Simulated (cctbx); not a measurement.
## A disordered crystal of nominal YbCo4Sn

Cell a = 8.8730 Å, b = 8.8730 Å, c = 4.2000 Å, α = 90.00°, β = 90.00°, γ = 120.00°; space group P6/mmm (no. 191); nominal formula YbCo4Sn.

The data are simulated with cctbx, not measured: synchrotron X-rays, λ = 0.4959 Å, to d = 0.6 Å, 50 % of the full sphere, strongest reflection 5000 counts, noise from counting, a 1.5 % proportional error and a noise floor of 15 counts (s.d.); no absorption.

With every site full:

```text
Rint 0.076, 315 unique reflections to 0.60 A
cycle     R1     wR2    GooF  max shift (A)
   1  0.2384  0.4128  12.577   0.00377
   2  0.0353  0.0445   1.356   0.00002
final R1 0.0353 wR2 0.0445 GooF 1.356  parameters 15  data/parameter 21.0
atom        x        y        z      Ueq    occ   su(xyz)  su(Uiso or U11)
Yb1    0.00000  0.00000  0.00000   0.0083  1.000  0.00000  0.0004
Yb2    0.33333  0.66667  0.00000   0.0023  1.000  0.00000  0.0002
Sn1    0.50000  0.00000  0.50000   0.0024  1.000  0.00000  0.0003
Co1    0.32120  0.00000  0.00000   0.0030  1.000  0.00028  0.0005
Co2    0.15785  0.31569  0.50000   0.0049  1.000  0.00036  0.0005
difference map: max 9.69 min -12.20 rms 1.24
Q1    0.0000  0.0000  0.1858    2    9.69  0.78 A from Yb1
Q2    0.2788  0.6394  0.0000    6    4.91  0.42 A from Yb2
Q3    0.1915  0.3830  0.0000    6    4.73  1.50 A from Co1
Q4    0.2718  0.6359  0.2622   12    4.57  1.20 A from Yb2
Q5    0.2678  0.5356  0.5000    6    4.52  1.69 A from Co2
Q6    0.0450  0.5225  0.5000    6    3.92  0.35 A from Sn1
```

With the occupancies of the suspect sites free, each still typed as its main element:

```text
Rint 0.076, 315 unique reflections to 0.60 A
cycle     R1     wR2    GooF  max shift (A)
   1  0.1402  0.2415   7.371   0.00041
  13  0.0232  0.0288   0.879   0.00001
final R1 0.0232 wR2 0.0288 GooF 0.878  parameters 16  data/parameter 19.7
atom        x        y        z      Ueq    occ   su(xyz)  su(Uiso or U11)
Yb1    0.00000  0.00000  0.00000   0.0042  0.860  0.00000  0.0003
Yb2    0.33333  0.66667  0.00000   0.0031  1.000  0.00000  0.0001
Sn1    0.50000  0.00000  0.50000   0.0031  1.000  0.00000  0.0002
Co1    0.32135  0.00000  0.00000   0.0039  1.000  0.00018  0.0003
Co2    0.15777  0.31554  0.50000   0.0058  1.000  0.00023  0.0003
su of occupancy Yb1: 0.007
difference map: max 8.94 min -6.74 rms 1.04
Q1    0.0000  0.0000  0.1700    2    9.59  0.71 A from Yb1
Q2    0.2236  0.5326  0.5000   12    4.13  1.71 A from Co2
Q3    0.2783  0.6391  0.2734   12    3.74  1.22 A from Yb2
Q4    0.1978  0.3956  0.0000    6    3.73  1.54 A from Co1
Q5    0.1500  0.2999  0.3374   12    3.73  0.69 A from Co2
Q6    0.0000  0.4003  0.0000    6    3.54  0.70 A from Co1
```

**Question.** What is the disorder?

X-rays count electrons. Yb1 refines to 0.860(0.007), or 60.2 electrons; the site truly holds 0.85 Yb, 59.5 electrons, which is 0.850 of Yb. A value under 1 can't tell vacancies from a lighter guest, and one over 1 needs a heavier guest; chemistry or a second radiation must settle which. Occupancy correlates with U and the scale, so the match is approximate.

Freeing them takes R1 from 0.0353 to 0.0232 and GooF from 1.36 to 0.88.

This is a model crystal, built by substitution and not relaxed, with assumed displacement parameters.

Wall times of the underlying runs (cctbx, YbCo4Sn), all on 1 thread of Arm Neoverse V2, shared host:

| run | wall time |
| --- | --- |
| refinement (altered settings) | 0.46 s |
| refinement | 1.3 s |

[Middle refinement cycles are left out of these outputs.]

[Logs are printed without paths, hosts, clocks, repeated set-up lines and the standing remarks that a program may print on its own settings, such as how far it seeks lower states.]
